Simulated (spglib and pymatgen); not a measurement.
A powder of GeSbTe3 is trigonal.

Simulated powder pattern, Cu Kα, λ = 1.54184 Å (kinematic, ideal powder, no thermal factors, no anomalous dispersion; the 18 strongest lines at most, above 1 %, up to 2θ = 90°):

```json
[
 {"2θ (°)": "27.10", "I/Imax (%)": "3.0"},
 {"2θ (°)": "27.28", "I/Imax (%)": "3.6"},
 {"2θ (°)": "28.77", "I/Imax (%)": "100"},
 {"2θ (°)": "32.43", "I/Imax (%)": "2.9"},
 {"2θ (°)": "39.20", "I/Imax (%)": "37"},
 {"2θ (°)": "43.00", "I/Imax (%)": "35"},
 {"2θ (°)": "45.97", "I/Imax (%)": "5.9"},
 {"2θ (°)": "47.05", "I/Imax (%)": "2.4"},
 {"2θ (°)": "49.85", "I/Imax (%)": "2.6"},
 {"2θ (°)": "51.57", "I/Imax (%)": "3.0"},
 {"2θ (°)": "52.56", "I/Imax (%)": "18"},
 {"2θ (°)": "59.58", "I/Imax (%)": "11"},
 {"2θ (°)": "64.76", "I/Imax (%)": "13"},
 {"2θ (°)": "68.39", "I/Imax (%)": "3.7"},
 {"2θ (°)": "70.17", "I/Imax (%)": "15"},
 {"2θ (°)": "73.01", "I/Imax (%)": "2.8"},
 {"2θ (°)": "76.25", "I/Imax (%)": "10"},
 {"2θ (°)": "78.81", "I/Imax (%)": "5.8"}
]
```

Index the lines and give the lattice centring and cell parameters.

Centring R, a = 4.207 Å, b = 4.207 Å, c = 29.614 Å, α = 90.00°, β = 90.00°, γ = 120.00°. Lines: 27.10° (0009), 27.28° (1 0 -1 4), 28.77° (0 1 -1 5), 32.43° (1 0 -1 7), 39.20° (1 0 -1 10), 43.00° (1 1 -2 0), 45.97° (0 0 0 15), 47.05° (1 0 -1 13), 49.85° (0 1 -1 14), 51.57° (1 1 -2 9), 52.56° (2 0 -2 5), 59.58° (0 2 -2 10), 64.76° (1 1 -2 15), 68.39° (0 1 -1 20), 70.17° (1 2 -3 5), 73.01° (1 1 -2 18), 76.25° (2 1 -3 10), 78.81° (3 0 -3 0). The structure behind the pattern has space group R3m, hexagonal axes (No. 160); the lines alone need not fix it.

Coordinates from mp-1224339 of the Materials Project (computed, not measured). (spglib and pymatgen; tolerance 0.01 Å.)
